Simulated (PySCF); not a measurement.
Gas-phase reaction: O2 + 2 GeH2 ⇌ GeH4 + GeO2

Computed with PySCF (xtb for GFN2) and rigid-rotor harmonic-oscillator thermochemistry at 1 bar. † marks an energy on the PBE0/def2-TZVP geometry and frequencies; other levels use their own. CCSD(T) freezes the core. Open shells (unrestricted): O2 (multiplicity 3); the rest are closed-shell singlets. GFN2 has no spin-polarisation term. B3LYP is the form with VWN-RPA correlation. Ge: all electrons, no relativistic terms. GeH2, GeO2: computed as isolated molecules; such fragments, hydroxides, amides, oligomers or adducts are transient or little studied in the gas. CCSD(T) isn't extrapolated to the basis-set limit; its ΔH°(298 K) is -448.2 kJ in def2-SVP and -508.2 kJ in def2-TZVPP. The harmonic model lacks anharmonicity and excited electronic states, which grow with temperature; levels with a mode under 35 cm⁻¹ are left out. Warning, large T1 diagnostic: GeO2 (CCSD(T)/def2-TZVPP†).

ΔH° and ΔS° at 298 K: B3LYP/def2-TZVP† -444 kJ, -184 J/K; CCSD(T)/def2-TZVPP† -508 kJ, -184 J/K; GFN2-xTB -665 kJ, -181 J/K.

Question: With the heat capacities included, give log10 K (1 bar) at 600, 1200, 1400, 1600, 1800 K from B3LYP/def2-TZVP†, CCSD(T)/def2-TZVPP†, GFN2-xTB.

Answer: 
```json
[
 {"T (K)": "600", "B3LYP/def2-TZVP†": "29.1", "CCSD(T)/def2-TZVPP†": "34.6", "GFN2-xTB": "48.4"},
 {"T (K)": "1200", "B3LYP/def2-TZVP†": "9.8", "CCSD(T)/def2-TZVPP†": "12.6", "GFN2-xTB": "19.6"},
 {"T (K)": "1400", "B3LYP/def2-TZVP†": "7.1", "CCSD(T)/def2-TZVPP†": "9.5", "GFN2-xTB": "15.5"},
 {"T (K)": "1600", "B3LYP/def2-TZVP†": "5.1", "CCSD(T)/def2-TZVPP†": "7.2", "GFN2-xTB": "12.4"},
 {"T (K)": "1800", "B3LYP/def2-TZVP†": "3.5", "CCSD(T)/def2-TZVPP†": "5.4", "GFN2-xTB": "10.0"}
]
```
